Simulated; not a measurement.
## How many bands does the GW gap of CdF2 (fluorite (111) film, 3 layers) need?

Aim: see how the G0W0 gap of CdF2 (fluorite (111) film, 3 layers) on LDA moves with empty bands and screening cutoff, and what each rung costs.

Main program and level: unnamed code; G0W0 on LDA, plane waves, PAW.

## Step 1: The starting structure

The cell holds 9 atoms: 6 F and 3 Cd. Its edges and angles: a = 3.810 Å, b = 3.810 Å, c = 38.000 Å, α = 90.0°, β = 90.0°, γ = 120.0°. It derives from CdF2. Vacuum lies along c.

The structure was relaxed with LDA (ions only). The runs that relaxed it are not among those shown. The default PAW set here is soft_2. Its files were made with PBE. The Coulomb interaction is cut off across the vacuum.

## Step 2: 234 empty bands, screening to 36 eV

G0W0 replaces the xc potential by the self-energy, built once from these orbitals. Only a window of levels is corrected, while the sums run over the empty bands that the input names.

Input file input.yaml:

```yaml
crystal:
  lattice:
    - [3.809891337, 0.0, 0.0]
    - [-1.9049456685, 3.2994626835, 0.0]
    - [0.0, 0.0, 38.0]
  atoms:
    - { symbol: F, position: [0.6666666667, 0.3333333333, 0.5595581677] }
    - { symbol: Cd, position: [0.0, 0.0, 0.5787404475] }
    - { symbol: F, position: [0.3333333333, 0.6666666667, 0.5976911257] }
    - { symbol: F, position: [0.3333333333, 0.6666666667, 0.4807942624] }
    - { symbol: Cd, position: [0.6666666667, 0.3333333333, 0.5] }
    - { symbol: F, position: [0.0, 0.0, 0.5192057376] }
    - { symbol: F, position: [0.0, 0.0, 0.4023088743] }
    - { symbol: Cd, position: [0.3333333333, 0.6666666667, 0.4212595525] }
    - { symbol: F, position: [0.6666666667, 0.3333333333, 0.4404418323] }
  periodic: [true, true, false]
kpoints:
  mp_grid: { grid: [6, 6, 1] }
hamiltonian:
  xc: lda
scf:
  occupations: { method: fixed }
gw:
  n_empty_bands: 234
  ecut_chi: 36
  qp_bands: [v3, c3]
  qp_kpoints: band_edges
  screening: { model: contour_deformation }
```

Started as:

```bash
$ dft run input.yaml --threads 8 --pin off --max-ram 17510MiB --backend cpu --events-out ev --progress --plain --runs-dir out
```

Numbers of over 12 decimals in the logs are rounded to 6 here.

Output:

```text
Engine: dft, aarch64-unknown-linux-gnu
Pseudopotentials: kind: paw
Pseudopotential: F, paw, valence charge 7, recommended cutoff 420 eV (normal), F.paw
Pseudopotential: Cd, paw, valence charge 20, recommended cutoff 420 eV (normal), Cd.paw
Functional definition: SPW92
  exchange = slater_x
  correlation = pw_c
Crystal: 9 atoms, lattice volume = 477.683 Å³
Basis set: ecut = 420 eV, 9343 PW (Γ)
Bands: 62, of which v1, the nominal top of the filled ones, is band 51 counted from 1 (50 counted from 0)
Symmetry: 12 space group operations
Space group: P-3m1 (ITA 164), of the structure as read, at distance tolerance 7.8e-5 Å
k-points: 7 of 36
Non-local potential: F, projectors of the file, l = 0: 2, l = 1: 2, l = 2: 1
Non-local potential: Cd, projectors of the file, l = 0: 3, l = 1: 2, l = 2: 2, l = 3: 1
PAW form: soft (Blöchl's): semilocal exchange-correlation on the pseudo side does not see the compensation charge
PAW frozen core: F, regenerated for the run's functional, and the local potential with it (the file was generated under x = pbe(κ = 0.804, μ = 0.219515), c = pbe(β = 0.066725))
PAW frozen core: Cd, regenerated for the run's functional, and the local potential with it (the file was generated under x = pbe(κ = 0.804, μ = 0.219515), c = pbe(β = 0.066725))
PAW one-centre angular grid: F, 110 points (default); XC on 64 Gauss nodes
PAW one-centre angular grid: Cd, 590 points (default); XC on 64 Gauss nodes
Initial density: superposition of atomic densities (neutral atoms: chi_scale 0, normalization atom), corrected by the library's trained network
Initial wavefunctions: pseudopotential atomic-orbital guess
Functional: x = slater, c = lda
SCF iter   1: F=—  HF=-29118.211823 eV  |F-HF|=—  |Δ(HF+E_count)|=         —  Δρ=1.08e-2  dr2=4.01e-1  ethr=1.77e-3  ⟨swp⟩=7.1  Hψ=1842  notcnv=0  defer=63
preconditioner: auto → Resta (q_TF=auto, 2.109 Å⁻¹)  ε∞=2.1  [insulator: Δε(μ)=2.866 eV  Ē_g=14.470 eV  n_scr=90 (ndim 8)  ℏωp=15.0 eV  f_vac=0.747  ε∞_Penn≈2.1  vacuum switching on, ρ_ref=1.5e-2 e/Å³]
SCF iter   2: F=—  HF=-29118.101099 eV  |F-HF|=—  |Δ(HF+E_count)|=   1.11e-1  Δρ=4.11e-3  dr2=3.47e-2  ethr=3.93e-4  ⟨swp⟩=3.0  Hψ=890  notcnv=0  defer=63
SCF iter   3: F=—  HF=-29118.090647 eV  |F-HF|=—  |Δ(HF+E_count)|=   1.05e-2  Δρ=1.10e-3  dr2=3.88e-3  ethr=3.40e-5  ⟨swp⟩=3.1  Hψ=855  notcnv=0  defer=63
SCF iter   4: F=—  HF=-29118.089894 eV  |F-HF|=—  |Δ(HF+E_count)|=   7.53e-4  Δρ=4.65e-4  dr2=5.62e-4  ethr=3.80e-6  ⟨swp⟩=2.3  Hψ=695  notcnv=0  defer=63
SCF iter   5: F=—  HF=-29118.089848 eV  |F-HF|=—  |Δ(HF+E_count)|=   4.61e-5  Δρ=2.39e-4  dr2=1.70e-4  ethr=5.51e-7  ⟨swp⟩=3.0  Hψ=816  notcnv=0  defer=62
SCF iter   6: F=—  HF=-29118.089818 eV  |F-HF|=—  |Δ(HF+E_count)|=   3.00e-5  Δρ=2.99e-5  dr2=3.16e-6  ethr=1.67e-7  ⟨swp⟩=2.3  Hψ=692  notcnv=0  defer=62
SCF iter   7: F=—  HF=-29118.089818 eV  |F-HF|=—  |Δ(HF+E_count)|=   7.36e-7  Δρ=2.08e-5  dr2=1.38e-6  ethr=3.10e-9  ⟨swp⟩=3.1  Hψ=1014  notcnv=0  defer=61
SCF iter   8: F=—  HF=-29118.089818 eV  |F-HF|=—  |Δ(HF+E_count)|=   3.06e-8  Δρ=6.79e-6  dr2=1.51e-7  ethr=1.36e-9  ⟨swp⟩=2.6  Hψ=720  notcnv=0  defer=61
SCF iter   9: F=-29118.089818 eV  HF=-29118.089818 eV  |F-HF|=1.90e-9  |Δ(HF+E_count)|=   1.72e-8  Δρ=1.45e-6  dr2=5.21e-9  ethr=9.80e-11  ⟨swp⟩=21.9  Hψ=2557  notcnv=0
SCF 1 converged in 9 iterations: F = -29118.089818 eV  dr2 = 5.21e-9
  greatest PAW one-centre occupation: 1.000 electrons in one spin orbital (limit 2), on the Cd atom at site 7 (counted from 0), in its partial waves of l = 0
NSCF: frozen V_eff on 7 k-points
G₀W₀ screening: q 1/7
[... further progress lines ...]
SCF converged after 9 iterations
Free energy (F): -29118.089818 eV
Harris-Foulkes:  -29118.089818 eV  (|F-HF|=1.90e-9)
Internal energy: -29118.089818 eV  (E = F + TS)
E sigma→0 (E₀):  -29118.089818 eV
Fermi energy:    -8.354642 eV
--- Per-component energies (eV) ---
  E_band       = -2940.503663
  E_kinetic    = 2743.031751
  E_local      = -507131.543349  (includes V_loc(G=0)·N_el)
  E_nonlocal   = 587.625918
  E_hartree    = 252081.704647
  E_xc         = -988.541391
  E_vxc        = -1262.182658  (∫ρ·V_xc dr)
  E_paw        = -12976.097921  (= ΣΔE_a)
  E_vpaw       = -2040.853885  (= ΣTr[D̂ρ^β])
  E_aug_tail   = 0.012181  (compensation charges beyond the density's cutoff)
  E_ewald      = 236562.739130
  E_core_change = 2.979217  (= ΣΔE_core)
  E_smearing   = -0.000000  (= −TS)
  E_closure    = 0.000000  (closes the sum)
  Σ components = -29118.089818   (vs F -29118.089818, Δ=0.00e0)
--- Band table (eV; the first three rows and the last of 7) ---
  k-point 0: bands = [... 47 lower, -8.6596, -8.6596, -8.6418, -8.6418, -5.2257, -4.4142, -2.7073, -0.4621 (-0.4633°), ... 7 higher]
  k-point 1: bands = [... 47 lower, -8.7304, -8.6693, -8.5929, -8.5757, -4.4119, -3.8167, -2.3333, -0.1168 (-0.1178°), ... 7 higher]
  k-point 2: bands = [... 47 lower, -8.6294, -8.6130, -8.4710, -8.4412, -2.7762, -2.4884, -1.4058, 0.7771 (0.7769°), ... 7 higher]
  k-point 6: bands = [... 47 lower, -8.7467, -8.5784, -8.5784, -8.3984, -1.3162, -1.3162, -0.5324, 1.7069, ... 7 higher]
  ° read free of the cell's end (the report's vacuum.weakly_bound_levels)
  °? not known for the slab's own: over its row's bound_up_to_ev there, or no deeper under its free states than its continued_xc_part_ev in size
--- G₀W₀: contour deformation, 6 samples at zero and on the imaginary axis and 3 off it, 36 q-points, 234 empty bands' worth ---
  eigenvalues of the whole cell's RPA ε∞ on this k-mesh (on a slab, of 1 + 4πα/V) = 1.1548, 1.4941, 1.4941; static W/v taken at q = 0 is 0.760432
  gw.qp_kpoints: band_edges: 7 of 7 stored k-points solved, in 1 pass; an edge of the gap read off the rows below is read off those points alone
  `?` marks the rows in doubt; gw_qp.tsv's column doubts and the gw_qp event give each row's grounds
    ik  band        ε_KS         Σx   Σc(E_QP)       V_xc       Z   E_QP_lin       E_QP  E_QP is
     0    49     -8.6596   -34.1602     5.0467   -27.0757  0.7844   -10.7920   -10.6973  root
     0    50     -8.6418   -34.3035     5.0429   -27.2180  0.7852   -10.7788   -10.6845  root
     0    51     -8.6418   -34.3035     5.0429   -27.2180  0.7852   -10.7788   -10.6845  root
     0    52     -5.2257    -9.3427    -2.9975   -14.2062  0.8643    -3.3269    -3.3598  root
     0    53     -4.4142    -9.5368    -2.8089   -14.2482  0.8587    -2.4717    -2.5116  root
     0    54     -2.7073   -10.8211    -2.8794   -15.6488  0.8502    -0.7049    -0.7590  root
     1    49     -8.6693   -33.6030     5.1535   -26.4397  0.7827   -10.7688   -10.6791  root
     1    50     -8.5929   -33.6448     5.0605   -26.5772  0.7828   -10.6898   -10.5999  root
     1    51     -8.5757   -33.7868     5.0613   -26.7126  0.7834   -10.6787   -10.5886  root
     1    52     -4.4119   -10.8097    -2.8369   -15.5333  0.8559    -2.4887    -2.5252  root
     1    53     -3.8167   -10.1071    -2.8281   -14.8918  0.8534    -1.8128    -1.8600  root
     1    54     -2.3333   -10.7530    -2.9963   -15.7659  0.8479    -0.2572    -0.3166  root
     2    49     -8.6130   -33.2656     5.1901   -26.0903  0.7849   -10.6806   -10.5983  root
     2    50     -8.4710   -33.3793     5.0681   -26.3228  0.7823   -10.5454   -10.4594  root
     2    51     -8.4412   -33.3871     5.0842   -26.3176  0.7830   -10.5106   -10.4265  root
     2    52     -2.7762   -11.8108    -3.0008   -16.9025  0.8426    -0.6192    -0.6853  root
     2    53     -2.4884   -10.8653    -3.0411   -16.0453  0.8412    -0.2721    -0.3495  root
     2    54     -1.4058   -11.1003    -3.3170   -16.6482  0.8397     0.9027     0.8252  root
     3    49     -8.5355   -33.3900     5.1841   -26.1901  0.7850   -10.6371   -10.5513  root
     3    50     -8.4130   -33.3752     5.0680   -26.3217  0.7826   -10.4833   -10.3985  root
     3    51     -8.3738   -33.3530     5.0910   -26.2825  0.7835   -10.4352   -10.3533  root
     3    52     -1.6180   -11.8066    -3.3087   -17.4746  0.8294     0.8514     0.7413  root ?
     3    53     -1.6090   -11.6176    -3.3214   -17.2957  0.8295     0.8595     0.7477  root ?
     3    54     -0.8196   -12.3272    -3.6120   -18.4025  0.8349     1.7490     1.6437  root ?
     4    49     -8.7419   -33.7470     5.2603   -26.4140  0.7833   -10.9127   -10.8147  root
     4    50     -8.5469   -33.2378     5.1293   -26.1042  0.7807   -10.6410   -10.5511  root
     4    51     -8.4362   -33.5707     5.1324   -26.4464  0.7862   -10.5094   -10.4282  root
     4    52     -3.2253   -11.7369    -2.9121   -16.6695  0.8462    -1.1499    -1.2048  root
     4    53     -2.8580   -10.7284    -2.9562   -15.7614  0.8447    -0.7136    -0.7811  root
     4    54     -1.6658   -10.9425    -3.2109   -16.3107  0.8423     0.5631     0.4914  root
     5    49     -8.6032   -33.3095     5.2426   -26.0669  0.7844   -10.6867   -10.6031  root
     5    50     -8.5487   -32.7531     5.2581   -25.4586  0.7750   -10.6840   -10.5851  root
     5    51     -8.3546   -33.5241     5.1184   -26.4226  0.7862   -10.4172   -10.3377  root
     5    52     -1.8102   -11.8817    -3.2456   -17.4210  0.8326     0.5793     0.4835  root
     5    53     -1.6942   -11.3709    -3.2784   -16.9672  0.8313     0.7299     0.6238  root ?
     5    54     -0.8201   -12.0871    -3.5875   -18.1150  0.8339     1.7276     1.6202  root ?
     6    49     -8.5784   -32.4910     5.4620   -24.9604  0.7709   -10.7521   -10.6469  root ?
     6    50     -8.5784   -32.4910     5.4620   -24.9604  0.7709   -10.7521   -10.6469  root ?
     6    51     -8.3984   -33.6875     5.0962   -26.6024  0.7874   -10.4675   -10.3873  root
     6    52     -1.3162   -11.5839    -3.4397   -17.4455  0.8261     1.2340     1.1057  root ?
     6    53     -1.3162   -11.5839    -3.4397   -17.4455  0.8261     1.2340     1.1057  root ?
     6    54     -0.5324   -12.8523    -3.7247   -19.1506  0.8322     2.1605     2.0412  root ?
```

Wall time 79 s (8 threads of Arm Neoverse V1, shared host); peak memory 3.2 GiB; 9.9 min of CPU time.

This step gave:

```yaml
bands_summed: 285
plane_waves_in_the_screening_matrix: 211
q_points_in_the_mesh: 36
g0w0_gap_on_the_mesh: 6.978 eV
k_of_the_valence_top: 0.1667, 0.3333, 0
k_of_the_conduction_bottom: 0, 0, 0
starting_gap_on_the_mesh: 3.129 eV
z_at_the_valence_top: 0.7862
z_at_the_conduction_bottom: 0.8643
least_direct_g0w0_gap_on_the_computed_points: 7.325 eV
```

The gap on the mesh goes from 3.13 eV to 6.98 eV, a correction of +3.85 eV. Between the two edge states, bare exchange in place of the xc potential would open the gap by 11.96 eV, and correlation takes back 8.12 eV.

## Step 3: 568 empty bands, screening to 65 eV

Bands and screening cutoff are moved together, since each hides the error of the other.

Changes to input.yaml since step 2:

```diff
@@ -22,5 +22,6 @@
   occupations: { method: fixed }
+  convergence: { dr2_threshold: 1.0e-10 }
 gw:
-  n_empty_bands: 234
-  ecut_chi: 36
+  n_empty_bands: 568
+  ecut_chi: 65.0
   qp_bands: [v3, c3]
```

Output:

```text
[...]
Crystal: 9 atoms, lattice volume = 477.683 Å³
Basis set: ecut = 420 eV, 9343 PW (Γ)
Bands: 62, of which v1, the nominal top of the filled ones, is band 51 counted from 1 (50 counted from 0)
[... 1 set-up line left out ...]
[...]
k-points: 7 of 36
[...]
SCF iter   1: F=—  HF=-29118.211823 eV  |F-HF|=—  |Δ(HF+E_count)|=         —  Δρ=1.08e-2  dr2=4.01e-1  ethr=1.77e-3  ⟨swp⟩=7.1  Hψ=1842  notcnv=0  defer=63
[...]
SCF iter  11: F=-29118.089818 eV  HF=-29118.089818 eV  |F-HF|=2.40e-10  |Δ(HF+E_count)|=  1.75e-10  Δρ=1.77e-7  dr2=9.15e-11  ethr=1.00e-12  ⟨swp⟩=22.7  Hψ=2783  notcnv=0
SCF 1 converged in 11 iterations: F = -29118.089818 eV  dr2 = 9.15e-11
[...]
NSCF: frozen V_eff on 7 k-points
G₀W₀ screening: q 1/7
[... further progress lines ...]
SCF converged after 11 iterations
Free energy (F): -29118.089818 eV
[...]
Internal energy: -29118.089818 eV  (E = F + TS)
E sigma→0 (E₀):  -29118.089818 eV
Fermi energy:    -8.354596 eV
[...]
--- Band table (eV; the first three rows and the last of 7) ---
  k-point 0: bands = [... 47 lower, -8.6596, -8.6596, -8.6417, -8.6417, -5.2256, -4.4141, -2.7073, -0.4620 (-0.4632°), ... 7 higher]
  k-point 1: bands = [... 47 lower, -8.7303, -8.6692, -8.5929, -8.5756, -4.4118, -3.8166, -2.3332, -0.1167 (-0.1176°), ... 7 higher]
  k-point 2: bands = [... 47 lower, -8.6293, -8.6130, -8.4710, -8.4412, -2.7762, -2.4884, -1.4057, 0.7772 (0.7770°), ... 7 higher]
  k-point 6: bands = [... 47 lower, -8.7466, -8.5784, -8.5784, -8.3983, -1.3162, -1.3162, -0.5323, 1.7069, ... 7 higher]
  ° read free of the cell's end (the report's vacuum.weakly_bound_levels)
[...]
bands read: the sum over 619 bands ends inside a degenerate multiplet in 1 slot, whose members it reads at an even weight; the widest, k=6: bands 619 to 620 (counted from 1) at 1/2 each
[...]
0    49     -8.6596   -34.1602     5.4090   -27.0758  0.7713   -10.3933   -10.3350  root
     0    50     -8.6417   -34.3035     5.4045   -27.2180  0.7722   -10.3810   -10.3228  root
     0    51     -8.6417   -34.3035     5.4045   -27.2180  0.7722   -10.3810   -10.3228  root
     0    52     -5.2256    -9.3427    -3.2219   -14.2061  0.8613    -3.5603    -3.5842  root
     0    53     -4.4141    -9.5368    -2.9841   -14.2482  0.8546    -2.6557    -2.6868  root
     0    54     -2.7073   -10.8211    -3.0042   -15.6489  0.8448    -0.8394    -0.8837  root
     1    49     -8.6692   -33.6030     5.5403   -26.4397  0.7694   -10.3453   -10.2923  root
     1    50     -8.5929   -33.6448     5.4408   -26.5772  0.7694   -10.2734   -10.2196  root
[...]
6    49     -8.5784   -32.4910     5.8888   -24.9604  0.7577   -10.2795   -10.2201  root
     6    50     -8.5784   -32.4910     5.8888   -24.9604  0.7577   -10.2795   -10.2201  root
     6    51     -8.3983   -33.6875     5.5126   -26.6024  0.7735   -10.0164    -9.9709  root
     6    52     -1.3162   -11.5838    -3.6301   -17.4455  0.8193     1.0181     0.9154  root ?
     6    53     -1.3162   -11.5838    -3.6301   -17.4455  0.8193     1.0181     0.9154  root ?
     6    54     -0.5323   -12.8523    -3.9605   -19.1506  0.8249     1.8969     1.8055  root
```

It took 5.7 min on 8 threads; peak memory 7.6 GiB; 44 min of CPU time.

This step gave:

* bands summed: 619
* plane waves in the screening matrix: 619
* q-points in the mesh: 36
* G0W0 gap on the mesh: 6.328 eV
* k of the valence top: 0.1667, 0.3333, 0
* k of the conduction bottom: 0, 0, 0
* starting gap on the mesh: 3.129 eV
* Z at the valence top: 0.7720
* Z at the conduction bottom: 0.8613
* least direct G0W0 gap on the computed points: 6.739 eV

Against the run with 6×6×1 mesh, 234 empty bands, screening to 36 eV, the gap moves by −0.65 eV.

## Step 4: The runs together

Times are wall times on 8 threads of Arm Neoverse V1, shared host, good to a factor of about two.

```
 mesh        files            frequency  bands summed  cutoff (eV)  start (eV)  G0W0 (eV)     time  host memory (GiB)
6×6×1  default PAW  contour deformation           285           36       3.129      6.978     79 s                3.2
6×6×1  default PAW  contour deformation           619           65       3.129      6.328  5.7 min                7.6
```

The parts of the quasiparticle energy at the two band edges (eV; QP = start + Σx + Σc − Vxc):

```csv
run,edge,start,Σx,Σc,Vxc,Z,QP
285 bands,valence top,-8.35,-33.52,5.12,-26.42,0.79,-10.34
285 bands,conduction bottom,-5.23,-9.34,-3.00,-14.21,0.86,-3.36
619 bands,valence top,-8.35,-33.52,5.54,-26.42,0.77,-9.91
619 bands,conduction bottom,-5.23,-9.34,-3.22,-14.21,0.86,-3.58
```

## Step 5: What came out

```json
{"285 bands, 36 eV": "6.978 eV", "619 bands, 65 eV": "6.328 eV", "estimated limit in bands and cutoff": "5.77 eV", "mesh and start": "6×6×1, LDA"}
```

**Reading.** A line in one over the bands through the two rungs gives 5.77 eV, −0.55 eV from the top rung; with two points alone it is an unchecked estimate. The rungs stand 1.20 eV (285 bands) and 0.55 eV (619 bands) from it. From 285 to 619 bands the gap moves by −0.65 eV while the time grows 4.3-fold. Σc changes by +0.43 eV at the valence top and −0.22 eV at the conduction bottom, so both edges matter. In a film the band edges may be surface states, so its gap need not approach the bulk's. At these cutoffs the gaps of films stand short of the band limit, often by tenths of an eV, while the trend with thickness is less touched. The mesh in the plane is coarse for a sheet; gap and any exciton binding can still move on denser ones. A d shell, filled or nearly so, lies near the gap. One-shot GW converges very slowly in bands there, not always from below, and on a semilocal start the gap tends to come out low; starts rich in exact exchange can overshoot instead. The many-body steps are scalar-relativistic: spin-orbit coupling is not in them.

[Paths, hosts, dates, memory and timing lines, banners, echoed tables and standing remarks are left out of the program output.]

[Logs are printed without paths, hosts, clocks, repeated set-up lines and the standing remarks that a program may print on its own settings, such as how far it seeks lower states.]

[Runs of the session that timed out or met a known fault of the program may be left out.]

[Cells called generated may have been cut or substituted from an entry of the Crystallography Open Database or the Materials Project.]

[Hosts, paths, dates, database ids (printed as entryN), source tags and the programs' standing remarks are cut or masked in the printed files.]
